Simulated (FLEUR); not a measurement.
FLEUR run on CsAu (P1, 2 atoms in the cell): self-consistent single point.

Level of theory: PBEsol, all-electron FLAPW (FLEUR), scalar-relativistic valence run with FLEUR.

The change in words: atoms moved at random. Reference geometry:
```
CELL_PARAMETERS angstrom
      4.18306     0.00000     0.00000
      0.00000     4.18306     0.00000
      0.00000     0.00000     4.18306
ATOMIC_POSITIONS crystal
  Cs 0.00000 0.00000 0.00000
  Au 0.50000 0.50000 0.50000
```

Reference input (self-consistent single point, DFT, PBEsol, all-electron FLAPW (FLEUR), scalar-relativistic valence): Kmax = 3.8 1/bohr; GmaxXC = 15.2 1/bohr; xcFunctional = PBEs; jspins = 1; l_soc = F; mode = hist; fermiSmearingEnergy = 0.00183747 Htr; mesh (inpgen div1-3) = 6 6 6; inpgen gamma flag = true; Gmax = 15.2 1/bohr; numbands = 0; maxIterBroyd = 25. This run's input differs from it in these lines:

```diff
@@ -10,4 +10,4 @@
 2
-55 0.0000000000 0.0000000000 0.0000000000
-79 0.5000000000 0.5000000000 0.5000000000
+55 -0.0077560000 -0.0002910000 0.0075820000
+79 0.5077560000 0.5002910000 0.4924180000
 
@@ -77,3 +77,3 @@
       <atomGroup species="Cesium (Cs)">
-         <relPos label="                   1">.0000000000 .0000000000 .0000000000</relPos>
+         <relPos label="                   1">-.0077560000 -.0002910000 .0075820000</relPos>
          <force calculate="T" relaxXYZ="TTT"/>
@@ -81,3 +81,3 @@
       <atomGroup species="Gold (Au)">
-         <relPos label="                   2">1.000/2.000 1.000/2.000 1.000/2.000</relPos>
+         <relPos label="                   2">-.4922440000 -.4997090000 .4924180000</relPos>
          <force calculate="T" relaxXYZ="TTT"/>
```

Output, abridged:

```
 Iteration:     1   Distance:       8.11847486 me/bohr^3
 Iteration:     2   Distance:       7.43678493 me/bohr^3
 Iteration:     3   Distance:       3.00599988 me/bohr^3
 Iteration:     4   Distance:       0.61722624 me/bohr^3
 Iteration:     5   Distance:       0.50152931 me/bohr^3
   [... 8 lines left out ...]
 Iteration:    14   Distance:       0.00013403 me/bohr^3
 Iteration:    15   Distance:       0.00001589 me/bohr^3
 Iteration:    16   Distance:       0.00002155 me/bohr^3
 Iteration:    17   Distance:       0.00000144 me/bohr^3
 Reset of history
 Run finished successfully
 Stop message:
   Structural relaxation: new displacements generated

[file out, last iteration]
             iter=     18
[...]
          total density-effective poten   -4.6665658227E+04
          total charge density-energy d   -5.4977995918E+02
 Updated energy parameters for spin:           1
[...]
 fermi energy and band-weighting factors:

[...]
FERMIE:
          first approx. to ef    (T=0)  :   0.193597 htr   (energy of the highest occ. eigenvalue)
          number of occ. states  (T=0)  :       1456
          first approx. to seigv (T=0)  : -11.484858 htr
          sum of weights of occ. states :  13.000000
          sum of semicore charge        :   0.000000 e
FERHIS:  Fermi-Energy by histogram:
          bandgap                     :   0.030178 htr
   [... lines left out ...]
          charge neutrality (T=0)     :   0.000000    (zero if the highest occ. eigenvalue is "entirely" occupied)
 Direct bandgap for spin            1 :    5.0800305971959558E-002  Htr
 ---->    free energy=                    -26829.8373484723 htr
   [... lines left out ...]
      extrapolation for T->0
 ---->    total electron energy=          -26829.8373484723 htr
 ***** TOTAL FORCES ON ATOMS *****
 TOTAL FORCE FOR ATOM TYPE=  1  X= -0.061   Y= -0.002   Z=  0.060
                       FX_TOT= 0.001233 FY_TOT= 0.000047 FZ_TOT=-0.001206
 TOTAL FORCE FOR ATOM TYPE=  2  X= -3.891   Y= -3.950   Z=  3.892
                       FX_TOT=-0.001232 FY_TOT=-0.000047 FZ_TOT= 0.001205
```

The run converged in 17 iterations. FLEUR gives forces in its relaxation mode, with a further iteration, so its stop message speaks of a relaxation. 

The starting cell comes from a database of computed structures (which also holds hypothetical and non-ambient phases and stackings), without a prior relaxation at this level. Its lattice was rescaled by a random factor within 2.5 % of one. For this run, on top of that: atoms moved at random. Spin-orbit coupling is off. Values depend on the basis (sphere radii, cutoffs, local orbitals), which need not be converged.

These are the values that this program gave, and no reference: the default basis lacks the next d shell.

Cost on one core of a shared machine: roughly 8 min.
